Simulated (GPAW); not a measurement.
# Ballistic transport through hydroquinonedithiol between two Al chains, cheap and dear

Aim: T(E), conductance and thermopower of hydroquinonedithiol between two Al chains, and what cheaper settings cost in accuracy.

Program: GPAW 26.7.0. Level of theory: GPAW LCAO, PAW setups; Landauer transmission from Green's functions with principal layers (ASE), zero bias. Results are calculated unless marked as measured.

### 1. Starting point

The cell holds 26 atoms: 12 Al, 2 S, 4 H, 6 C and 2 O. Its edges and angles: a = 12.016 Å, b = 9.000 Å, c = 36.472 Å, α = 90.0°, β = 90.0°, γ = 90.0°. Regions: left lead, 6 atoms (6 Al); channel, 14 atoms (2 S, 4 H, 6 C and 2 O); right lead, 6 atoms (6 Al). Vacuum lies along a and b. The structure is stacked along c, and the current runs across the ab planes.

### 2. Double-zeta polarised basis

The script solves lead and junction separately, takes H and S in the orbital basis, and joins semi-infinite leads through their self-energies; the dzp basis is the working standard.

run.py reads:

```python
import json
import numpy as np
from ase import Atoms
from ase.transport.calculators import TransportCalculator
from gpaw import GPAW, FermiDirac
from gpaw.lcao.tools import get_lcao_hamiltonian
from scipy.linalg import eigh

# The junction with lead layers at both ends, along the third cell vector
device = Atoms(
    ['Al', 'Al', 'Al', 'Al', 'Al', 'Al', 'S', 'H', 'H', 'C', 'C', 'O', 'C', 'C', 'O', 'C', 'C', 'H', 'H', 'S', 'Al', 'Al', 'Al', 'Al', 'Al', 'Al'],
    positions=[
        [6.00777, 4.50000, 1.20000],
        [6.00777, 4.50000, 3.60000],
        [6.00777, 4.50000, 6.00000],
        [6.00777, 4.50000, 8.40000],
        [6.00777, 4.50000, 10.80000],
        [6.00777, 4.50000, 13.20000],
        [5.14007, 4.98255, 15.16323],
        [7.76497, 4.99062, 16.47522],
        [3.25000, 5.00585, 16.63993],
        [5.63337, 4.97582, 16.87744],
        [6.98363, 4.98177, 17.22977],
        [3.32952, 4.98809, 17.61320],
        [4.66971, 4.98185, 17.89526],
        [7.34580, 4.98185, 18.57654],
        [8.68599, 4.98809, 18.85860],
        [5.03188, 4.98180, 19.24203],
        [6.38214, 4.97584, 19.59436],
        [8.76551, 5.00587, 19.83186],
        [4.25054, 4.99066, 19.99658],
        [6.87544, 4.98260, 21.30857],
        [6.00777, 4.50000, 23.27180],
        [6.00777, 4.50000, 25.67180],
        [6.00777, 4.50000, 28.07180],
        [6.00777, 4.50000, 30.47180],
        [6.00777, 4.50000, 32.87180],
        [6.00777, 4.50000, 35.27180]],
    cell=[[12.01553, 0.0, 0.0], [0.0, 9.0, 0.0], [0.0, 0.0, 36.4718]],
    pbc=True)

# One principal layer of the lead: the first 4 atoms of the device
lead = Atoms(
    ['Al', 'Al', 'Al', 'Al'],
    positions=[
        [6.00777, 4.50000, 1.20000],
        [6.00777, 4.50000, 3.60000],
        [6.00777, 4.50000, 6.00000],
        [6.00777, 4.50000, 8.40000]],
    cell=[[12.01553, 0.0, 0.0], [0.0, 9.0, 0.0], [0.0, 0.0, 9.6]],
    pbc=True)

settings = dict(mode='lcao', basis='dzp', xc='PBE', h=0.18,
                occupations=FermiDirac(0.1), maxiter=250,
                mixer=dict(beta=0.1, nmaxold=8, weight=100.0),
                convergence=dict(density=0.0001))
energies = np.arange(-2, 2 + 1e-9, 0.05)
eta = 0.0001
n1, n2 = 1, 1
# k and -k transmit alike, so half of the mesh across the current serves
mesh = [(i, j) for i in range(n1) for j in range(n2) if (i, j) <= (-i % n1, -j % n2)]
weights = np.array([1 if (i, j) == (-i % n1, -j % n2) else 2 for i, j in mesh]) / (n1 * n2)

# [... helper functions left out ...]
fermi_lead = ground_state(lead, (1, 1, 12), 'lead.txt')
fermi_device = ground_state(device, (1, 1, 2), 'device.txt')
# [... loop over the mesh left out, but for ...]
        # Shift the lead onto the potential of the device's first layer
        shift = ((H[:, 0, 0] - H0[:, 0, 0]) / S0[0, 0]).real.mean()
# [...]
kT = 8.617333e-5 * 300
bias = [0.1, 0.2, 0.5, 1.0, 1.5, 2.0]
# [... integrals and printing left out ...]
```

Run with:

```console
$ OMP_NUM_THREADS=1 OPENBLAS_NUM_THREADS=1 python run.py
```

Log:

```text
basis functions: device 306, principal layer 52
Fermi level: lead -3.3911 eV, device -3.1914 eV; lead shifted by -0.0077 eV
largest coupling past the next layer 1.26e-15 eV, largest misfit of the first layer 0.051 eV
  E-E_F (eV)   T (one spin)  channels
    -2.000    1.1983e-02    1.0000
    -1.950    1.5104e-01    1.0000
    -1.900    3.5217e-02    1.0000
    -1.850    5.0200e-03    1.0000
    -1.800    1.6308e-03    1.0000
    -1.750    6.8659e-04    1.0000
    -1.700    3.1948e-04    1.0000
    -1.650    1.5127e-04    1.0000
    -1.600    6.7840e-05    1.0000
    -1.550    2.5952e-05    1.0000
    -1.500    6.5846e-06    1.0000
    -1.450    2.5180e-07    1.0000
    -1.400    1.2373e-06    1.0000
    -1.350    4.1058e-06    1.0000
    -1.300    8.0172e-11    0.0000
    -1.250    5.4655e-12    0.0000
[...]
1.650    1.4524e-01    3.0000
     1.700    1.5944e-01    3.0000
     1.750    1.7592e-01    3.0000
     1.800    1.9518e-01    3.0000
     1.850    2.1782e-01    3.0000
     1.900    2.4461e-01    3.0000
     1.950    2.7655e-01    3.0000
     2.000    3.1489e-01    3.0000
conductance at 300 K: 0.097336 G0 a cell; thermopower -6.881 uV/K
current from the zero-bias T(E) at 0.1 V: 0.75066 uA
current from the zero-bias T(E) at 0.2 V: 1.4814 uA
current from the zero-bias T(E) at 0.5 V: 3.4398 uA
current from the zero-bias T(E) at 1.0 V: 6.1477 uA
current from the zero-bias T(E) at 1.5 V: 10.169 uA
current from the zero-bias T(E) at 2.0 V: 11.032 uA
```

Elapsed: 2.3 min, on 1 thread of Arm Neoverse V1, shared host; peak memory 2.1 GiB.

This step gave:

```yaml
conductance: 0.09734 G₀
thermopower: -6.881 μV/K
largest_coupling_past_the_next_principal_layer: 1.26e-15 eV
largest_misfit_of_the_first_principal_layer: 0.05058 eV
shift_that_aligns_the_lead: -0.007718 eV
basis_functions_of_the_junction: 306
basis_functions_of_a_principal_layer: 52
transmission_at_the_fermi_level_one_spin: 0.09886
open_channels_of_the_lead_at_the_fermi_level_one_spin: 2
```

One spin. The transmission, zone mean by energy, zero at the Fermi level:

energy (eV), transmission, zone mean and a bar:
```
   -2.000      0.012 #
   -1.950      0.151 #############
   -1.800      0.002 
   -1.600      0.000 
   -1.400      0.000 
   -1.200      0.000 
   -1.000      0.000 
   -0.800      0.000 
   -0.600      0.000 
   -0.400      0.007 #
   -0.200      0.063 #####
    0.000      0.099 ########
    0.200      0.100 ########
    0.400      0.111 #########
    0.600      0.358 ##############################
    0.800      0.034 ###
    1.000      0.056 #####
    1.200      0.075 ######
    1.400      0.097 ########
    1.600      0.133 ###########
    1.800      0.195 ################
    2.000      0.315 ##########################
```

Crossings of the lead's bands, unfolded to its shortest repeat. The open channels, zone mean by energy, zero at the Fermi level:

```
energy (eV)  open channels, zone mean
      -2.00                         1
      -1.85                         1
      -1.70                         1
      -1.60                         1
      -1.45                         1
      -1.30                         0
      -1.15                         0
      -1.05                         0
      -0.90                         0
      -0.75                         0
      -0.60                         0
      -0.50                         0
      -0.35                         2
      -0.20                         2
      -0.05                         2
       0.00                         2
       0.05                         2
       0.20                         2
       0.35                         2
       0.50                         2
       0.60                         2
       0.75                         2
       0.90                         2
       1.05                         3
       1.15                         3
       1.30                         3
       1.45                         3
       1.60                         3
       1.70                         3
       1.85                         3
       2.00                         3
```

Not self-consistent under bias; the bias window is split evenly. Current through one cell, from the zero-bias transmission against bias:

```
bias (V)  current through one cell, from the zero-bias transmission (μA)
   0.100                                                           0.751
   0.200                                                            1.48
   0.500                                                            3.44
   1.000                                                            6.15
   1.500                                                            10.2
   2.000                                                            11.0
```

Transmission of the three most open eigenchannels against energy, zero at the Fermi level:

```
energy (eV)  channel 1  channel 2  channel 3
     -2.000     0.0120          0          0
     -1.800    0.00163          0          0
     -1.600     6.8e-5          0          0
     -1.400     1.2e-6          0          0
     -1.200    4.6e-12          0          0
     -1.000    1.0e-12          0          0
     -0.800          0          0          0
     -0.600          0          0          0
     -0.400    0.00637     2.3e-4          0
     -0.200     0.0620     7.0e-4          0
      0.000     0.0982     7.1e-4          0
      0.200     0.0990     6.6e-4          0
      0.400      0.110    0.00142          0
      0.600      0.350    0.00764    2.7e-11
      0.800     0.0289    0.00506    2.2e-10
      1.000     0.0511    0.00459     4.0e-4
      1.200     0.0677    0.00634     6.8e-4
      1.400     0.0877    0.00879     8.2e-4
      1.600      0.120     0.0121     9.3e-4
      1.800      0.178     0.0163    0.00104
      2.000      0.292     0.0213    0.00116
```

Couplings past the next layer reach 1.3e-15 eV, small enough to drop; the matrix elements of the cell's first layer differ from the bulk lead's by up to 0.051 eV. That layer keeps its own values in the calculation, and only beyond it is the lead taken as perfect. The Fermi levels of lead and junction count from different zeros of potential, one for each periodic cell; with both set to zero, the small remaining shift is what aligns them. By hand: G = 0.09734 × 77.48 μS = 7.54 μS, a resistance of 133 kΩ; at 0.1 V a linear junction would pass 0.754 μA, and the integral over the bias window gives 0.751 μA. Mott's formula, S = -(π²/3)(k_B²T/e) d ln T/dE, has the prefactor 7.33 μV/K·eV at 300 K; T = 0.09283 at -0.05 eV and 0.1018 at 0.05 eV give a slope of 0.926 per eV and S = -6.79 μV/K, beside -6.88 μV/K from the thermal integral, which interpolates the same grid.

### 3. GPAW, szp: basis = "szp(dzp)"

One radial function a shell plus polarisation makes the matrices smaller; the question is what that costs.

Changes to run.py since step 2:

```diff
@@ -52,3 +52,3 @@
 
-settings = dict(mode='lcao', basis='dzp', xc='PBE', h=0.18,
+settings = dict(mode='lcao', basis='szp(dzp)', xc='PBE', h=0.18,
                 occupations=FermiDirac(0.1), maxiter=250,
```

Log:

```text
basis functions: device 214, principal layer 36
Fermi level: lead -3.8758 eV, device -3.7212 eV; lead shifted by -0.0112 eV
largest coupling past the next layer 1.62e-15 eV, largest misfit of the first layer 0.053 eV
  E-E_F (eV)   T (one spin)  channels
    -2.000    1.3188e-03    1.0000
    -1.950    5.9763e-04    1.0000
    -1.900    2.9387e-04    1.0000
    -1.850    1.4470e-04    1.0000
    -1.800    6.5850e-05    1.0000
    -1.750    2.4069e-05    1.0000
    -1.700    4.5142e-06    1.0000
    -1.650    1.6163e-07    1.0000
    -1.600    7.7622e-06    1.0000
    -1.550    2.5861e-05    1.0000
    -1.500    5.2435e-05    1.0000
    -1.450    7.5378e-05    1.0000
    -1.400    2.1945e-06    0.0000
    -1.350    2.4921e-10    0.0000
    -1.300    1.3767e-09    0.0000
    -1.250    1.7182e-11    0.0000
[...]
1.650    4.8564e-01    3.0000
     1.700    5.7152e-01    3.0000
     1.750    6.7188e-01    3.0000
     1.800    7.8267e-01    3.0000
     1.850    8.9251e-01    3.0000
     1.900    9.8058e-01    3.0000
     1.950    1.0210e+00    3.0000
     2.000    9.9609e-01    3.0000
conductance at 300 K: 0.10342 G0 a cell; thermopower -12.4 uV/K
current from the zero-bias T(E) at 0.1 V: 0.79854 uA
current from the zero-bias T(E) at 0.2 V: 1.5817 uA
current from the zero-bias T(E) at 0.5 V: 3.7974 uA
current from the zero-bias T(E) at 1.0 V: 9.975 uA
current from the zero-bias T(E) at 1.5 V: 12.301 uA
current from the zero-bias T(E) at 2.0 V: 13.91 uA
```

It took 2 min on 1 thread; peak memory 2.1 GiB.

Numbers from this step:

```
conductance                                    : 0.1034 G₀
thermopower                                    : -12.40 μV/K
largest coupling past the next principal layer : 1.62e-15 eV
largest misfit of the first principal layer    : 0.05251 eV
shift that aligns the lead                     : -0.01116 eV
basis functions of the junction                : 214
basis functions of a principal layer           : 36
transmission at the Fermi level (one spin)     : 0.1047
```

One spin. Transmission, zone mean against energy, zero at the Fermi level:

```
energy (eV)  transmission, zone mean
     -2.000                  0.00132
     -1.800                   6.6e-5
     -1.600                   7.8e-6
     -1.400                   2.2e-6
     -1.200                  3.1e-12
     -1.000                        0
     -0.800                        0
     -0.600                        0
     -0.400                  4.3e-10
     -0.200                   0.0591
      0.000                    0.105
      0.200                    0.126
      0.400                    0.289
      0.500                    0.677
      0.600                   0.0383
      0.800                   0.0712
      1.000                    0.105
      1.200                    0.151
      1.400                    0.236
      1.600                    0.414
      1.800                    0.783
      2.000                    0.996
```

Crossings of the lead's bands, unfolded to its shortest repeat. The open channels, zone mean by energy, zero at the Fermi level:

```
energy (eV)  open channels, zone mean
     -2.000                         1
     -1.800                         1
     -1.600                         1
     -1.400                         0
     -1.200                         0
     -1.000                         0
     -0.800                         0
     -0.600                         0
     -0.400                         0
     -0.200                         2
      0.000                         2
      0.200                         2
      0.400                         2
      0.600                         2
      0.800                         3
      1.000                         3
      1.200                         3
      1.400                         3
      1.600                         3
      1.800                         3
      2.000                         3
```

Not self-consistent under bias; the bias window is split evenly. Current through one cell, from the zero-bias transmission against bias:

```
bias (V)  current through one cell, from the zero-bias transmission (μA)
   0.100                                                           0.799
   0.200                                                            1.58
   0.500                                                            3.80
   1.000                                                            9.97
   1.500                                                            12.3
   2.000                                                            13.9
```

The transmission of the three most open eigenchannels by energy, zero at the Fermi level:

```
energy (eV)  channel 1  channel 2  channel 3
     -2.000    0.00132          0          0
     -1.800     6.6e-5          0          0
     -1.600     7.8e-6          0          0
     -1.400     2.2e-6          0          0
     -1.200    3.1e-12          0          0
     -1.000          0          0          0
     -0.800          0          0          0
     -0.600          0          0          0
     -0.400    4.3e-10    5.3e-12          0
     -0.200     0.0588     3.1e-4          0
      0.000      0.104     3.5e-4          0
      0.200      0.125     5.3e-4    2.4e-12
      0.400      0.286    0.00297    4.4e-11
      0.600     0.0294    0.00893    4.8e-10
      0.800     0.0659    0.00491     3.4e-4
      1.000     0.0981    0.00668     6.5e-4
      1.200      0.142    0.00875     7.8e-4
      1.400      0.224     0.0114     8.8e-4
      1.600      0.398     0.0148     9.9e-4
      1.800      0.763     0.0188    0.00109
      2.000      0.972     0.0231    0.00121
```

The conductance, 0.103 G₀, lies 6.3 % above that of the dzp run.

### 4. GPAW, sz: basis = "sz(dzp)"

The minimal basis is the cheapest rung: no second zeta and no polarisation.

Changes to run.py since step 3:

```diff
@@ -52,3 +52,3 @@
 
-settings = dict(mode='lcao', basis='szp(dzp)', xc='PBE', h=0.18,
+settings = dict(mode='lcao', basis='sz(dzp)', xc='PBE', h=0.18,
                 occupations=FermiDirac(0.1), maxiter=250,
```

Log:

```text
basis functions: device 92, principal layer 16
Fermi level: lead -4.1372 eV, device -3.9811 eV; lead shifted by -0.0012 eV
largest coupling past the next layer 1.12e-15 eV, largest misfit of the first layer 0.058 eV
  E-E_F (eV)   T (one spin)  channels
    -2.000    2.4063e-04    1.0000
    -1.950    1.0900e-04    1.0000
    -1.900    4.8942e-05    1.0000
[...]
1.950    6.4952e-01    3.0000
     2.000    7.6663e-01    3.0000
conductance at 300 K: 0.1332 G0 a cell; thermopower -12.45 uV/K
current from the zero-bias T(E) at 0.1 V: 1.03 uA
current from the zero-bias T(E) at 0.2 V: 2.0505 uA
current from the zero-bias T(E) at 0.5 V: 5.2732 uA
current from the zero-bias T(E) at 1.0 V: 10.529 uA
current from the zero-bias T(E) at 1.5 V: 11.445 uA
current from the zero-bias T(E) at 2.0 V: 12.858 uA
```

It took 91 s on 1 thread; peak memory 1.9 GiB.

This step gave:

```yaml
conductance: 0.1332 G₀
thermopower: -12.45 μV/K
largest_coupling_past_the_next_principal_layer: 1.12e-15 eV
largest_misfit_of_the_first_principal_layer: 0.05767 eV
shift_that_aligns_the_lead: -0.001158 eV
basis_functions_of_the_junction: 92
basis_functions_of_a_principal_layer: 16
transmission_at_the_fermi_level_one_spin: 0.1343
```

The conductance, 0.133 G₀, lies 37 % above that of the dzp run.

### 5. LDA in the dzp basis: xc = "LDA"

Back in the dzp basis, the functional changes from PBE to LDA, to set the spread between functionals beside that between bases.

Changes to run.py since step 4:

```diff
@@ -52,3 +52,3 @@
 
-settings = dict(mode='lcao', basis='sz(dzp)', xc='PBE', h=0.18,
+settings = dict(mode='lcao', basis='dzp', xc='LDA', h=0.18,
                 occupations=FermiDirac(0.1), maxiter=250,
```

Log:

```text
basis functions: device 306, principal layer 52
Fermi level: lead -3.5211 eV, device -3.3352 eV; lead shifted by -0.0086 eV
largest coupling past the next layer 1.20e-15 eV, largest misfit of the first layer 0.051 eV
  E-E_F (eV)   T (one spin)  channels
    -2.000    1.4314e-02    1.0000
    -1.950    2.6176e-01    1.0000
    -1.900    2.8234e-02    1.0000
[...]
1.950    3.3874e-01    3.0000
     2.000    3.8770e-01    3.0000
conductance at 300 K: 0.10459 G0 a cell; thermopower -8.267 uV/K
current from the zero-bias T(E) at 0.1 V: 0.80683 uA
current from the zero-bias T(E) at 0.2 V: 1.5935 uA
current from the zero-bias T(E) at 0.5 V: 3.7291 uA
current from the zero-bias T(E) at 1.0 V: 7.4421 uA
current from the zero-bias T(E) at 1.5 V: 10.664 uA
current from the zero-bias T(E) at 2.0 V: 11.687 uA
```

It took 1.9 min on 1 thread; peak memory 2.1 GiB.

This step gave:

* conductance: 0.1046 G₀
* thermopower: -8.267 μV/K
* largest coupling past the next principal layer: 1.20e-15 eV
* largest misfit of the first principal layer: 0.05086 eV
* shift that aligns the lead: -0.008558 eV
* basis functions of the junction: 306
* basis functions of a principal layer: 52
* transmission at the Fermi level (one spin): 0.1062

One spin. Transmission, zone mean against energy, zero at the Fermi level:

energy (eV), transmission, zone mean and a bar:
```
   -2.000      0.014 #
   -1.950      0.262 #################
   -1.800      0.002 
   -1.600      0.000 
   -1.400      0.000 
   -1.200      0.000 
   -1.000      0.000 
   -0.800      0.000 
   -0.600      0.000 
   -0.400      0.007 
   -0.200      0.065 ####
    0.000      0.106 #######
    0.200      0.112 #######
    0.400      0.152 ##########
    0.550      0.452 ##############################
    0.600      0.179 ############
    0.800      0.037 ##
    1.000      0.068 #####
    1.200      0.087 ######
    1.400      0.114 ########
    1.600      0.157 ##########
    1.800      0.235 ################
    2.000      0.388 ##########################
```

The conductance, 0.105 G₀, lies 7.5 % above that of the dzp run.

### 6. The ladder

Times are for 1 thread of Arm Neoverse V1, shared host. The series side by side:

```
no.      run  conductance (G₀)     time  memory (GiB)
  1      dzp           0.09734  2.3 min           2.1
  2      szp            0.1034    2 min           2.1
  3       sz            0.1332     91 s           1.9
  4  dzp LDA            0.1046  1.9 min           2.1
```

(Part 1 of 2 ends here.)

[Logs are printed without paths, hosts, clocks, repeated set-up lines and the standing remarks that a program may print on its own settings, such as how far it seeks lower states.]

[Hosts, paths, dates, database ids (printed as entryN), source tags and the programs' standing remarks are cut or masked in the printed files.]
